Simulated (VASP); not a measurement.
# TiPb with SCAN + D4: from relaxation to properties

What structure does TiPb take at this level, and what are its properties? The steps: relaxing cell and atoms (SCAN + D4), second relaxation, density, ELF and potential (SCAN + D4), band structure (SCAN + D4), density of states (SCAN + D4) and elastic tensor by finite strains (SCAN + D4). The cell is invented: it takes the structure of COD entry 7221237, NiHg (space group 123 there), with all of its atoms replaced by other elements, volume scaled by an estimate. It may not be a known or stable phase. Left out of this account: 1 further run (phonons: its modes failed a check).

Calculated with VASP 6.6.1; SCAN with D4; plane waves and PAW (Pb_d, Ti_sv); invented cell.

## Step 1: Set-up

Before any relaxation, the start is as follows. The structure is tetragonal, space group P4/mmm (No. 123). Conventional cell: a = 3.362 Å, b = 3.362 Å, c = 3.538 Å, α = 90.00°, β = 90.00°, γ = 90.00°. Nearest to Pb lie 8 Ti at 2.96 Å. Ti has 8 Pb at 2.96 Å nearest. It derives from NiHg. it takes the structure of COD entry 7221237, NiHg (space group 123 there), with all of its atoms replaced by other elements, volume scaled by an estimate. Farther neighbours are not listed.

## Step 2: Relaxing cell and atoms (SCAN + D4)

The start need not lie at this functional's minimum. ISIF = 3 frees volume, shape and positions, and EDIFFG sets the threshold on forces and stress at which the search stops. SCAN adds the kinetic-energy density; it is numerically more delicate than r2SCAN. A dispersion term adds the long-range attraction that semilocal functionals lack. D4 lets the coefficients depend on atomic charges too.

Contents of INCAR:

```
SYSTEM = TiPb
PREC = Accurate
ENCUT = 400
EDIFF = 1E-06
NELM = 100
ISMEAR = 1
SIGMA = 0.2
LREAL = .FALSE.
ALGO = Normal
METAGGA = SCAN
IVDW = 13
LASPH = .TRUE.
LORBIT = 11
LWAVE = .FALSE.
LCHARG = .FALSE.
IBRION = 2
NSW = 60
ISIF = 3
EDIFFG = -0.01
```

Contents of POSCAR:

```
TiPb
1.0
    3.3617670000      0.0000000000      0.0000000000
    0.0000000000      3.3617670000      0.0000000000
    0.0000000000      0.0000000000      3.5375270000
Pb Ti
1 1
Direct
    0.0000000000      0.0000000000      0.0000000000
    0.5000000000      0.5000000000      0.5000000000
```

Contents of KPOINTS:

```
Automatic mesh
0
Gamma
6 6 6
0 0 0
```

PAW data sets: Pb_d and Ti_sv (PBE family, release 64).

Run with:

```
$ mpirun -np 1 vasp_std
```

What it wrote:

```text
[banner, memory and clock lines left out]
running    1 mpi-ranks, on    1 nodes
 distrk:  each k-point on    1 cores,    1 groups
 distr:  one band on    1 cores,    1 groups

 POSCAR found type information on POSCAR PbTi
 POSCAR found :  2 types and       2 ions
|                                                                             |
|               ----> ADVICE to this user running VASP <----                  |
|                                                                             |
|     You enforced a specific xc type in the INCAR file but a different       |
|     [... a line on the potential file left out ...]
|     I HOPE YOU KNOW WHAT YOU ARE DOING!                                     |
|                                                                             |

 LDA part: xc-table for (None), standard interpolation
 POSCAR, INCAR and KPOINTS ok, starting setup
 FFT: planning ... GRIDC
 FFT: planning ... GRID_SOFT
 FFT: planning ... GRID
 WAVECAR not read
 entering main loop
       N       E                     dE             d eps       ncg     rms          rms(c)
DAV:   1     0.169423705202E+03    0.16942E+03   -0.12324E+04  1360   0.169E+03
DAV:   2    -0.772380605304E+02   -0.24666E+03   -0.24461E+03  1366   0.457E+02
DAV:   3    -0.978950117756E+02   -0.20657E+02   -0.20394E+02  2540   0.137E+02
DAV:   4    -0.993176282549E+02   -0.14226E+01   -0.14133E+01  1681   0.240E+01
DAV:   5    -0.994242258112E+02   -0.10660E+00   -0.10652E+00  2185   0.596E+00    0.101E+01
DAV:   6    -0.916300187458E+02    0.77942E+01   -0.19906E+01  1704   0.505E+01    0.297E+00
DAV:   7    -0.916285207223E+02    0.14980E-02   -0.17435E+00  1692   0.110E+01    0.119E+00
DAV:   8    -0.916169026808E+02    0.11618E-01   -0.76418E-02  1557   0.225E+00    0.536E-01
DAV:   9    -0.916222309338E+02   -0.53283E-02   -0.33274E-02  1600   0.162E+00    0.194E-01
DAV:  10    -0.916222401570E+02   -0.92232E-05   -0.41057E-03  1963   0.565E-01    0.737E-02
DAV:  11    -0.916221958594E+02    0.44298E-04   -0.43254E-04  1658   0.184E-01    0.301E-02
DAV:  12    -0.916221262299E+02    0.69629E-04   -0.82360E-05  1701   0.824E-02    0.765E-03
DAV:  13    -0.916221256790E+02    0.55093E-06   -0.12147E-05  1668   0.314E-02    0.291E-03
DAV:  14    -0.916221265673E+02   -0.88835E-06   -0.18208E-06  1114   0.123E-02
   1 F= -.91822793E+02 E0= -.91821505E+02  d E =-.918228E+02
 curvature:   0.00 expect dE= 0.000E+00 dE for cont linesearch  0.000E+00
 trial: gam= 0.00000 g(F)=  0.000E+00 g(S)=  0.528E-01 ort = 0.000E+00 (trialstep = 0.100E+01)
 search vector abs. value=  0.528E-01
 bond charge predicted
       N       E                     dE             d eps       ncg     rms          rms(c)
DAV:   1    -0.921675299493E+02   -0.54540E+00   -0.18834E+01  1527   0.749E+01    0.485E+00
DAV:   2    -0.917954080997E+02    0.37212E+00   -0.20450E+00  1465   0.203E+01    0.191E+00
DAV:   3    -0.916632332464E+02    0.13217E+00   -0.42272E-01  1726   0.726E+00    0.555E-01
DAV:   4    -0.916619182686E+02    0.13150E-02   -0.43183E-02  2210   0.225E+00    0.265E-01
DAV:   5    -0.916650137778E+02   -0.30955E-02   -0.93743E-03  2012   0.792E-01    0.210E-01
DAV:   6    -0.916653091231E+02   -0.29535E-03   -0.20232E-03  2033   0.364E-01    0.822E-02
DAV:   7    -0.916654922972E+02   -0.18317E-03   -0.39873E-04  1930   0.269E-01    0.341E-02
DAV:   8    -0.916655710658E+02   -0.78769E-04   -0.42338E-05  1908   0.612E-02    0.538E-03
DAV:   9    -0.916655773607E+02   -0.62949E-05   -0.55667E-06  1493   0.214E-02    0.174E-03
DAV:  10    -0.916655769751E+02    0.38554E-06   -0.51978E-07   748   0.831E-03
   2 F= -.91859683E+02 E0= -.91859356E+02  d E =-.368893E-01
[... from here on, the cycles between the ionic steps are left out ...]
   3 F= -.91874688E+02 E0= -.91877383E+02  d E =-.518949E-01
   4 F= -.91888409E+02 E0= -.91891504E+02  d E =-.137207E-01
   5 F= -.91924315E+02 E0= -.91927149E+02  d E =-.496269E-01
   6 F= -.91957815E+02 E0= -.91958886E+02  d E =-.831273E-01
   7 F= -.91993275E+02 E0= -.91994153E+02  d E =-.354591E-01
   8 F= -.92012044E+02 E0= -.92012747E+02  d E =-.542284E-01
   9 F= -.92013456E+02 E0= -.92014108E+02  d E =-.556406E-01
  10 F= -.92013424E+02 E0= -.92014082E+02  d E =-.556081E-01
  11 F= -.92014674E+02 E0= -.92015359E+02  d E =-.125010E-02
  12 F= -.92016539E+02 E0= -.92017224E+02  d E =-.311585E-02
 curvature:  -0.67 expect dE=-0.725E-04 dE for cont linesearch -0.680E-04
 ZBRENT: extrapolating
 opt :   1.3088  next Energy=   -92.016613 (dE=-0.319E-02)
 bond charge predicted
       N       E                     dE             d eps       ncg     rms          rms(c)
DAV:   1    -0.918207340975E+02   -0.75718E-03   -0.46544E-02  1574   0.301E+00    0.192E-01
DAV:   2    -0.918203463354E+02    0.38776E-03   -0.31525E-03  1590   0.671E-01    0.108E-01
DAV:   3    -0.918199717896E+02    0.37455E-03   -0.25714E-03  1661   0.465E-01    0.520E-02
DAV:   4    -0.918199524516E+02    0.19338E-04   -0.21096E-04  1552   0.137E-01    0.296E-02
DAV:   5    -0.918198869349E+02    0.65517E-04   -0.14296E-04  1623   0.975E-02    0.754E-03
DAV:   6    -0.918198623838E+02    0.24551E-04   -0.17560E-05  1837   0.419E-02    0.743E-03
DAV:   7    -0.918198582115E+02    0.41723E-05   -0.26216E-06  1206   0.153E-02    0.289E-03
DAV:   8    -0.918198539827E+02    0.42288E-05   -0.16560E-06  1015   0.121E-02    0.656E-04
DAV:   9    -0.918198536797E+02    0.30291E-06   -0.14415E-07   683   0.548E-03
  13 F= -.92016592E+02 E0= -.92017264E+02  d E =-.316865E-02
 curvature:  -0.73 expect dE=-0.284E-05 dE for cont linesearch -0.748E-07
 trial: gam= 0.00538 g(F)=  0.501E-62 g(S)=  0.391E-05 ort = 0.242E-04 (trialstep = 0.485E+00)
 search vector abs. value=  0.433E-05
 reached required accuracy - stopping structural energy minimisation
```

Run time: 7 min. Hardware: 1 MPI rank of Intel Xeon Platinum 8375C at 2.90GHz (Ice Lake), shared host; peak memory 0.16 GiB.

The logs omit lines about the potential files and the build; timing stands in the text.

From OUTCAR (step 2):

```text
ion  position               nearest neighbor table
   1  0.000  0.000  0.000-   2 2.96   2 2.96   2 2.96   2 2.96   2 2.96   2 2.96   2 2.96   2 2.96

  LATTYP: Found a simple tetragonal cell.
 ALAT       =     3.3617670000
 C/A-ratio  =     1.0522820291

 Subroutine GETGRP returns: Found 16 space group operations
 (whereof 16 operations were pure point group operations)

The static configuration has the point symmetry D_4h.

 Found     40 irreducible k-points:

   k-points           NKPTS =     40   k-points in BZ     NKDIM =     40   number of bands    NBANDS=     17

   dimension x,y,z NGX =    24 NGY =   24 NGZ =   24
   dimension x,y,z NGXF=    48 NGYF=   48 NGZF=   48

   ENCUT  =  400.0 eV  29.40 Ry    5.42 a.u.   5.48  5.48  5.77*2*pi/ulx,y,z

   NELECT =      26.0000    total number of electrons

 k-points in reciprocal lattice and weights: Automatic mesh
   0.00000000  0.00000000  0.00000000       0.005
   0.16666667  0.00000000  0.00000000       0.019
   0.33333333  0.00000000  0.00000000       0.019
   0.50000000  0.00000000  0.00000000       0.009
   0.16666667  0.16666667  0.00000000       0.019
   0.33333333  0.16666667  0.00000000       0.037
   0.50000000  0.16666667  0.00000000       0.019
   0.33333333  0.33333333  0.00000000       0.019
   0.50000000  0.33333333  0.00000000       0.019
[...]
0.50000000  0.33333333  0.50000000       0.019
   0.50000000  0.50000000  0.50000000       0.005

 average (electrostatic) potential at core
       1 -93.0195       2 -76.3877

 E-fermi :   9.6773

 k-point     1 :       0.0000    0.0000    0.0000
  band No.  band energies     occupation
    ...
      9      -7.5026      2.00000
     10      -3.2120      2.00000
     11       8.2076      2.00000
     12       8.2814      2.00000
     13       8.5793      2.00000
     14      11.1233     -0.00000
     15      11.1236     -0.00000
     16      11.9458     -0.00000
     17      14.0105      0.00000

 k-point     2 :       0.1667    0.0000    0.0000
  band No.  band energies     occupation
    ...
      9      -7.5596      2.00000
     10      -2.7481      2.00000
     11       8.0861      2.00000
     12       8.3060      2.00000
     13       8.4281      2.00000
     14      11.1199     -0.00000
     15      11.4035     -0.00000
     16      11.4069     -0.00000
     17      11.7372     -0.00000

 k-point     3 :       0.3333    0.0000    0.0000
  band No.  band energies     occupation
    ...
      9      -7.5537      2.00000
     10      -1.3729      2.00000
     11       5.6487      2.00000
     12       7.7229      2.00000
     13       8.7042      2.00000
     14      10.7324     -0.00000
     15      11.1128     -0.00000
     16      11.3861     -0.00000
     17      13.4585     -0.00000

  DFT-D4 for vdW energy calculation

  Edisp (eV):   -0.19674

  Total       0.00877     0.00877     0.00286     0.00000     0.00000     0.00000
  in kB       0.34429     0.34429     0.11242     0.00000     0.00000     0.00000
  external pressure =        0.27 kB  Pullay stress =        0.00 kB

  energy-cutoff  :      400.00
  volume of cell :       40.81
      direct lattice vectors                 reciprocal lattice vectors
     3.166715745 -0.000000000 -0.000000000     0.315784580 -0.000000000  0.000000000
     0.000000000  3.166715745  0.000000000    -0.000000000  0.315784580 -0.000000000
    -0.000000000  0.000000000  4.069790268     0.000000000 -0.000000000  0.245712908

 POSITION                                       TOTAL-FORCE (eV/Angst)
 -----------------------------------------------------------------------------------
      3.16672      0.00000      4.06979         0.000000     -0.000000      0.000000
      1.58336      1.58336      2.03490        -0.000000      0.000000      0.000000
 -----------------------------------------------------------------------------------
    total drift:                                0.000000      0.000000     -0.000000

  FREE ENERGIE OF THE ION-ELECTRON SYSTEM (eV)
  ---------------------------------------------------
  free  energy   TOTEN  =       -92.0165922426 eV

  energy  without entropy=      -92.0186063819  energy(sigma->0) =      -92.01726362

 reached required accuracy - stopping structural energy minimisation

 total charge
# of ion       s       p       d       tot
------------------------------------------
    1        1.305   1.121   9.808  12.234
    2        2.148   6.070   1.910  10.128
--------------------------------------------------
tot          3.453   7.191  11.718  22.362

[... 3 further parts left out ...]
```

The k-mesh is coarse for a metal. The PAW data sets were made with PBE, which is usual practice but a small mismatch for other functionals. Dispersion corrections of this kind ignore metallic screening and tend to overbind metals. The run keeps the 16 symmetry operations of its start, so it cannot find a distortion of lower symmetry.

Step by step:

| step | energy less that of the first step (eV) | largest force (eV/Å) | pressure (GPa) | volume (Å³) |
| --- | --- | --- | --- | --- |
| 1 | 0.0000 | 0.0000 | 2.00 | 39.98 |
| 2 | -0.0369 | 0.0000 | -1.82 | 41.42 |
| 3 | -0.0519 | 0.0000 | -4.78 | 42.80 |
| 4 | -0.0656 | 0.0000 | -5.10 | 42.90 |
| 5 | -0.1015 | 0.0000 | -5.58 | 43.18 |
| 6 | -0.1350 | 0.0000 | -6.14 | 43.61 |
| 7 | -0.1705 | 0.0000 | -4.14 | 42.53 |
| 8 | -0.1893 | 0.0000 | -1.46 | 41.40 |
| 9 | -0.1907 | 0.0000 | -0.45 | 41.01 |
| 10 | -0.1906 | 0.0000 | -0.56 | 41.06 |
| 11 | -0.1919 | 0.0000 | -0.45 | 41.01 |
| 12 | -0.1937 | 0.0000 | -0.07 | 40.85 |
| 13 | -0.1938 | 0.0000 | 0.03 | 40.81 |

| cell as run | before | after | change |
| --- | --- | --- | --- |
| a (Å) | 3.362 | 3.167 | -5.8 % |
| b (Å) | 3.362 | 3.167 | -5.8 % |
| c (Å) | 3.538 | 4.070 | +15.0 % |
| volume (Å³/atom) | 19.99 | 20.41 | +2.1 % |

The relaxed structure:

```cif
data_structure
_symmetry_space_group_name_H-M 'P 1'
_symmetry_Int_Tables_number 1
_cell_length_a 3.1667
_cell_length_b 3.1667
_cell_length_c 4.0698
_cell_angle_alpha 90.000
_cell_angle_beta 90.000
_cell_angle_gamma 90.000
_cell_volume 40.81
loop_
_atom_site_label
_atom_site_type_symbol
_atom_site_fract_x
_atom_site_fract_y
_atom_site_fract_z
_atom_site_occupancy
Pb1 Pb 0.00000 0.00000 0.00000 1
Ti2 Ti 0.50000 0.50000 0.50000 1
```

This step gave:

| Property | Result |
| --- | --- |
| electrons | 26 |
| bands | 17 |
| irreducible k-points | 40 |
| symmetry operations | 16 |
| free energy (TOTEN) | -92.0166 eV |
| energy at zero smearing | -92.0173 eV |
| Fermi energy | 9.677 eV |
| pressure | 0.0267 GPa |
| metallic | yes |
| SCF cycles over all ionic steps | 134 |

It ends with forces that vanish by symmetry and a pressure of 0.03 GPa.

[end of part 1 of 3]

[Lines on the potential files, build, host, timing and source positions are cut from VASP's logs without a mark.]

[Logs are printed without paths, hosts, clocks, repeated set-up lines and the standing remarks that a program may print on its own settings, such as how far it seeks lower states.]

[Hosts, paths, dates, database ids (printed as entryN), source tags and the programs' standing remarks are cut or masked in the printed files.]

[A measured line is paired with the nearest computed mode of its activity, which favours agreement.]

[In band tables of VASP the shares of atoms and orbitals are scaled to a sum of 1 inside the atoms' spheres.]
